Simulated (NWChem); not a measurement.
```csv
,SMILES,formula,geometry optimised at
A,C=C(F)[SiH3],C2H5FSi,PBE0/def2-SVP
B,C=C([SiH3])Cl,C2H5ClSi,PBE0/def2-SVP
C,C=C([SiH3])I,C2H5ISi,PBE0/def2-SVP
D,Cl[Te](Cl)(Cl)Cl,TeCl4,PBE0/def2-SVP
```

Question: Rank by vertical ionisation energy (ΔSCF), lowest first, as NWChem gives it at PBE0/def2-SVP; def2 core potentials past Kr.

Answer: C (9.19 eV), B (9.75 eV), A (9.98 eV), D (10.29 eV)
